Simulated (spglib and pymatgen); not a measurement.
# CsEr2Cl7: a form to analyse

```cif
data_Cl28Cs4Er8
_chemical_formula_sum 'Cs4 Er8 Cl28'
_space_group_name_H-M_alt 'Pnma'
_space_group_IT_number 62
_space_group_name_Hall '-P 2ac 2n'
_cell_length_a 13.55420
_cell_length_b 6.93177
_cell_length_c 12.54666
_cell_angle_alpha 90.000
_cell_angle_beta 90.000
_cell_angle_gamma 90.000
loop_
_atom_site_label
_atom_site_type_symbol
_atom_site_symmetry_multiplicity
_atom_site_Wyckoff_symbol
_atom_site_fract_x
_atom_site_fract_y
_atom_site_fract_z
_atom_site_occupancy
Cs1 Cs 4 c 0.03886 0.25000 0.79932 1
Er1 Er 4 c 0.24162 0.25000 0.45531 1
Er2 Er 4 c 0.24942 0.25000 0.15199 1
Cl1 Cl 8 d 0.18099 0.00934 0.30264 1
Cl2 Cl 8 d 0.12753 0.00862 0.56949 1
Cl3 Cl 8 d 0.13354 0.00985 0.03682 1
Cl4 Cl 4 c 0.38997 0.25000 0.30548 1
```

List the strongest reflections for Co Kα radiation (λ = 1.79026 Å).

Simulated powder pattern, Co Kα, λ = 1.79026 Å (kinematic, ideal powder, no thermal factors, no anomalous dispersion; the 30 strongest lines at most, above 1 %, up to 2θ = 90°):

```tsv
2θ (°)	I/Imax (%)	hkl
15.18	55	(200)
16.97	11	(011)
18.60	7.6	(111)
22.42	15	(202)
22.84	100	(211)
28.95	17	(013)
29.93	12	(020)
29.97	46	(113)
30.63	6.4	(400)
31.76	11	(401)
34.76	6.7	(221)
37.20	19	(313)
37.72	16	(222)
39.98	9.6	(123)
40.66	26	(304)
41.64	11	(322)
42.65	13	(413)
43.36	32	(420)
45.97	26	(124)
48.93	25	(513)
49.10	13	(231)
50.03	6.9	(611)
51.30	14	(324)
53.17	12	(133)
56.46	9.8	(620)
60.57	9.4	(126)
62.20	10	(040)+(207)
64.35	6.1	(217)
67.04	9.1	(533)
77.00	8.2	(344)
```

The structure is the DFT-relaxed one (GGA, GGA+U or r2SCAN) of Materials Project entry mp-1213445. Analysis: spglib and pymatgen, 0.01 Å.
